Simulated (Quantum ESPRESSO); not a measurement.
```yaml
crystal:
  lattice:
    - [0.00000, 5.33819, 5.33819]
    - [5.33819, 0.00000, 5.33819]
    - [5.33819, 5.33819, 0.00000]
  atoms:
    - { symbol: K, position: [0.50000, 0.50000, 0.50000] }
    - { symbol: Rb, position: [0.75000, 0.75000, 0.75000] }
    - { symbol: Rb, position: [0.25000, 0.25000, 0.25000] }
    - { symbol: Al, position: [0.00000, 0.00000, 0.00000] }
    - { symbol: Cl, position: [0.78024, 0.21976, 0.21976] }
    - { symbol: Cl, position: [0.21976, 0.78024, 0.78024] }
    - { symbol: Cl, position: [0.21976, 0.78024, 0.21976] }
    - { symbol: Cl, position: [0.78024, 0.21976, 0.78024] }
    - { symbol: Cl, position: [0.21976, 0.21976, 0.78024] }
    - { symbol: Cl, position: [0.78024, 0.78024, 0.21976] }
```
Geometry: a computed entry of the Materials Project; it was not checked against measured cells. It is KRb2AlCl6 in Fm-3m; whether this form has been observed was not checked. Stability against distortions was not tested.

A lattice sum over point charges, one formal value an element (K +1, Rb +1, Al +3, Cl -1), with no Sternheimer factor, costs far less than a self-consistent run. Taken along the main axis of each site's self-consistent tensor, it gives:

| site | V along that axis, point charges (a.u.) |
|---|---|
| Cl (atoms 5, 6, 7, 8, 9, 10) | 0.058 |

Question: How do the values of PBE PAW (JTH datasets; density from pw.x of a modified build of Quantum ESPRESSO, gradients reconstructed from it by a script) compare?

Answer: 
```json
[
 {"site": "Cl", "Vzz, PAW (a.u.)": "1.086", "PAW over point charges": "19"}
]
```
  Cores are frozen. Against all-electron runs on small test molecules, this scheme's |Vzz| missed by −3 to −9 % on Cl.
